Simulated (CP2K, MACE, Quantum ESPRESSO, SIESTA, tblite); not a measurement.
# Counterpoise by hand: twisted h-AlN/h-SiC alternating trilayer, 27.80° (78 atoms), CP2K double zeta, PBE+D3(BJ)

The cell holds 78 atoms (26 Al, 26 N, 13 Si and 13 C). Recipe: h-AlN (a = 3.13 Å) under h-SiC (a = 3.1 Å), alternating trilayer, commensurate cell of 13 unit cells a layer, twist 27.80 deg, both strained to the mean lattice constant; facing planes 3.16, 3.19 Å apart; 14 Å of vacuum; layers as built, displaced by a Gaussian of 0.01 Å.

Calculated with CP2K 2026.2: PBE+D3(BJ); DZVP-UZH, GTH-PBE potentials, 600 Ry; k-points Γ. All runs use one cell and frozen positions; the face is 109.2 Å².

```
                                              run  free energy (eV)
                                       whole cell        -11963.451
                                 lower part alone         -7682.217
                                 upper part alone         -4278.486
lower part, with the upper part's basis functions         -7682.290
upper part, with the lower part's basis functions         -4278.570
```

**Question.** Find the interaction energy per area with and without counterpoise, and the basis set superposition error of each part.

Worked:

Uncorrected: -11963.451 − (-7682.217) − (-4278.486) = -2.748 eV, or -25.2 meV/Å².

The added functions change the lower part by -7682.290 − (-7682.217) = -0.073 eV and the upper part by -4278.570 − (-4278.486) = -0.084 eV, both downwards, as a larger basis should.

Counterpoise: -11963.451 − (-7682.290) − (-4278.570) = -2.591 eV, or -23.7 meV/Å².

A plane-wave run of the same three cells (Quantum ESPRESSO, PBE+D3(BJ); plane waves, SSSP efficiency, 60/480 Ry; k-points Γ), whose basis doesn't follow the atoms, gives -2.755 eV, or -25.2 meV/Å². The uncorrected value lies 0.1 meV/Å² from it and the corrected one 1.5, on the same side.

Limits: the two programs also differ in potentials, and the geometry isn't a DFT minimum.

Measured cost of this study's runs, whether or not they are used above, on shared hosts:

| program | run | level | formula | atoms | k-mesh | basis | hardware | runs | wall time |
| --- | --- | --- | --- | --- | --- | --- | --- | --- | --- |
| Quantum ESPRESSO's pw.x | SCF | PBE+D3(BJ) | Al2SiCN2; AlSiCN; AlN | 26 to 78 | 1×1×1 | – | 4 MPI ranks of Arm Neoverse V2 | 3 | 2.8 to 6.4 min each |

[Logs are printed without paths, hosts, clocks, repeated set-up lines and the standing remarks that a program may print on its own settings, such as how far it seeks lower states.]

[Hosts, paths, dates, database ids (printed as entryN), source tags and the programs' standing remarks are cut or masked in the printed files.]

[This study's Quantum ESPRESSO runs used version 7.5.]
